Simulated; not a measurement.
# GePt in Fm-3m

Space group Fm-3m (No. 225); a = b = c = 5.163 Å, α = β = γ = 90.00°

```csv
atom,site,symmetry,x,y,z
Ge,4a,m-3m,0.0000,0.0000,0.0000
Pt,4b,m-3m,0.5000,0.5000,0.5000
```

In the conventional cell, repeated periodically, the Pt atom at (0.5000, 0.5000, 0.5000) of the first cell is replaced by Sc; no atom relaxes.

Problem. Which space group has the crystal after this change?

Solution. Cubic, point group m-3m (order 48, from 48), Pearson symbol cP8. Geometry alone; nothing is said of energy. Sites in one of the equivalent settings:

Space group Pm-3m (No. 221); a = b = c = 5.1627 Å, α = β = γ = 90.00°

```json
[
 {"atom": "Ge", "site": "1a", "symmetry": "m-3m", "x": "0.0000", "y": "0.0000", "z": "0.0000"},
 {"atom": "Pt", "site": "3d", "symmetry": "4/mm.m", "x": "0.0000", "y": "0.0000", "z": "0.5000"},
 {"atom": "Ge", "site": "3c", "symmetry": "4/mm.m", "x": "0.0000", "y": "0.5000", "z": "0.5000"},
 {"atom": "Sc", "site": "1b", "symmetry": "m-3m", "x": "0.5000", "y": "0.5000", "z": "0.5000"}
]
```

Cell and atoms are relaxed ones (r2SCAN, not spin-polarised, no dispersion term). The cell is a decorated prototype, which may or may not be a known phase. Analysis: spglib and pymatgen, 0.01 Å.
